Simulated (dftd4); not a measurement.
C2HF4, charge +1, singlet, geometry from GFN2-xTB (a state made from the parent by changing its charge); D4 for bp86 (dftd4).

Input for dftd4:
```
$ dftd4 mol.xyz --func bp86 --charge 1 --json dftd4.json --noedisp

# file mol.xyz
7

F      1.21847854    -1.25912768     0.18892919
C      0.71699438    -0.14123909    -0.08720669
F      1.52571455     0.72625040    -0.50054188
C     -0.77317531     0.06414834    -0.15981613
F     -1.45496355    -0.71136926     0.66033986
F     -1.13970605     1.32584409    -0.04713228
H     -1.00862588    -0.27183330    -1.23221713
```

Task: Write the output that dftd4 gives for this input, abridged.

Result: 
```
                    ____  _____ _____     ____  _  _
      -------------|  _ \|  ___|_   _|---|  _ \| || |------------
     |             | | | | |_    | | ___ | | | | || |_           |
     |             | |_| |  _|   | ||___|| |_| |__   _|          |
     |             |____/|_|     |_|     |____/   |_|            |
     |             ===================================           |
     |            E. Caldeweyher, S. Ehlert & S. Grimme          |
     |          Mulliken Center for Theoretical Chemistry        |
     |                    University of Bonn                     |
      -----------------------------------------------------------

Rational (Becke-Johnson) damping: bp86-D4-ATM
---------------------
  s6         1.0000
  s8         3.3550
  s9         1.0000
  a1         0.4365
  a2         4.9241
 alp        16.0000
--------------------

Dispersion energy:      -4.1957177988532E-03 Eh

[Info] JSON dump of results written to 'dftd4.json'
```
